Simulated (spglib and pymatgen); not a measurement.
The cell below is in an arbitrary setting: basis, origin, orientation and order of atoms are not standard.

```
CELL_PARAMETERS angstrom
      5.46691     2.45802     0.17314
      3.94781     5.78543     0.90047
     -5.09408    -3.76242     6.57292
ATOMIC_POSITIONS crystal
  As 0.89554 0.09292 0.12936
  As 0.64676 0.09292 0.38058
  As 0.91398 0.59292 0.62936
  As 0.66520 0.59292 0.88058
  Co 0.33113 0.09292 0.44738
  Co 0.22961 0.59292 0.56256
  Co 0.11443 0.59292 0.94738
  Co 0.44631 0.09292 0.06256
  V  0.18183 0.09292 0.68273
  V  0.82631 0.09292 0.82721
  V  0.37891 0.59292 0.32721
  V  0.73443 0.59292 0.18273
```

Question: What is the symmetry of this crystal? Give space group, standard cell and sites.

Answer: Orthorhombic, point group mmm, Pearson symbol oP12; the primitive cell holds 12 atoms. Sites, in one of the equivalent choices of origin:

Space group Pnma (No. 62); a = 5.9966 Å, b = 3.7294 Å, c = 6.8811 Å, α = β = γ = 90.00°

```json
[
 {"atom": "V", "site": "4c", "symmetry": ".m.", "x": "0.0263", "y": "0.7500", "z": "0.3222"},
 {"atom": "Co", "site": "4c", "symmetry": ".m.", "x": "0.3583", "y": "0.2500", "z": "0.4424"},
 {"atom": "As", "site": "4c", "symmetry": ".m.", "x": "0.2408", "y": "0.2500", "z": "0.1244"}
]
```

Coordinates from mp-1207799 of the Materials Project (computed, not measured). (spglib and pymatgen; tolerance 0.01 Å.)
